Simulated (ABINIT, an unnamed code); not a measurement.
An unnamed-code input for a self-consistent single point of SrCaI4 (P1, 6 atoms in the cell) (DFT, LDA (PW92), plane waves, PAW files made with PBE):

Input for the unnamed code:
```yaml
# SrCaI4
crystal:
  lattice:
    - [7.280740, 0.000000, 0.000000]
    - [0.000000, 4.662110, 0.000000]
    - [-0.031958, 0.000000, 8.109287]
  atoms:
    - { symbol: Sr, position: [0.001322, 0.003084, -0.001691] }
    - { symbol: Ca, position: [0.001243, 0.500092, 0.498198] }
    - { symbol: I, position: [0.238153, -0.001349, 0.347184] }
    - { symbol: I, position: [0.761000, 0.003044, 0.652751] }
    - { symbol: I, position: [0.249604, 0.500461, 0.824486] }
    - { symbol: I, position: [0.748679, 0.494668, 0.179071] }
kpoints:
  mp_grid: { grid: [2, 3, 2] }
hamiltonian:
  xc: lda
  pseudopotentials: { paw: { folder: ./paw }, kind: paw }
scf:
  occupations: { method: fixed }
output:
  forces: true
  eigenvalues: true
  stress: true
```

Q: Translate this input to ABINIT.

A: This is the input that was run; spellings and numerical settings could be chosen otherwise.

```
# SrCaI4, PseudoDojo nc-sr-04 LDA standard
pp_dirpath "./"
pseudos "Sr.upf, Ca.upf, I.upf"
acell 13.7586045846 8.8101110629 15.3244504951
rprim
         1.0000000000    0.0000000000    0.0000000000
         0.0000000000    1.0000000000    0.0000000000
        -0.0039408831    0.0000000000    0.9999922347
natom 6
ntypat 3
znucl 38 20 53
typat 1 2 3 3 3 3
xred
         0.0013220000    0.0030840000    0.9983090000
         0.0012430000    0.5000920000    0.4981980000
         0.2381530000    0.9986510000    0.3471840000
         0.7610000000    0.0030440000    0.6527510000
         0.2496040000    0.5004610000    0.8244860000
         0.7486790000    0.4946680000    0.1790710000
ecut 72 Ry
ixc 7
occopt 1
nband 28
kptopt 1
ngkpt 2 3 2
nshiftk 1
shiftk 0 0 0
nstep 60
tolvrs 1.0e-11
prtwf 0
prtden 0
```

Basis, cutoffs, solver keys and any potentials are the target program's own. This input uses DFT, LDA (PW92), plane waves, norm-conserving pseudopotentials (PseudoDojo nc-sr-04 LDA standard). LDA parametrisations can differ slightly between programs.

The starting cell comes from a database of computed structures (which also holds hypothetical and non-ambient phases and stackings), without a prior relaxation at this level. Its atoms were displaced at random from the sites of space group no. 10.
